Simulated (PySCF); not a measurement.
Gas-phase reaction: SiH₄ + 4 SiOCl₂ + 3 Cl₂ = 4 SiCl₃OH + SiCl₂

Energies from PySCF, thermal terms from the rigid-rotor harmonic-oscillator model, ideal gas at 1 bar. † marks an energy on the PBE0/def2-TZVP geometry and frequencies; other levels use their own. MP2 and CCSD(T) freeze the core. All species are closed-shell singlets. B3LYP is the form with VWN-RPA correlation. SiOCl₂, SiCl₃OH: computed as isolated molecules; such fragments, hydroxides, amides, oligomers or adducts are transient or little studied in the gas. MP2 isn't extrapolated to the basis-set limit; its ΔH°(298 K) is -1745.0 kJ in def2-SVP and -1721.6 kJ in def2-TZVPP. CCSD(T) isn't extrapolated to the basis-set limit; its ΔH°(298 K) is -1703.9 kJ in def2-SVP and -1682.9 kJ in def2-TZVPP. The harmonic model lacks anharmonicity and excited electronic states, which grow with temperature; levels with a mode under 35 cm⁻¹ are left out. Internal rotation in SiCl₃OH is treated as a harmonic vibration of one conformer, which makes the entropy rough.

ΔH° and ΔS° at 298 K: B3LYP/def2-TZVP† -1564 kJ, -389 J/K; BLYP/def2-TZVP† -1429 kJ, -389 J/K; CCSD(T)/def2-TZVPP† -1683 kJ, -389 J/K; MP2/def2-TZVPP† -1722 kJ, -389 J/K; PBE/def2-SVP -1622 kJ, -389 J/K.

Question: With the heat capacities included, give log10 K (1 bar) at 1000, 1400, 1600, 1800, 2500 K from B3LYP/def2-TZVP†, BLYP/def2-TZVP†, CCSD(T)/def2-TZVPP†, MP2/def2-TZVPP†, PBE/def2-SVP.

Answer: 
```tsv
T (K)	B3LYP/def2-TZVP†	BLYP/def2-TZVP†	CCSD(T)/def2-TZVPP†	MP2/def2-TZVPP†	PBE/def2-SVP
1000	62.4	55.4	68.6	70.7	65.4
1400	39.6	34.5	44.0	45.4	41.6
1600	32.4	28.0	36.3	37.6	34.2
1800	26.9	23.0	30.4	31.5	28.5
2500	14.7	11.9	17.2	18.0	15.8
```
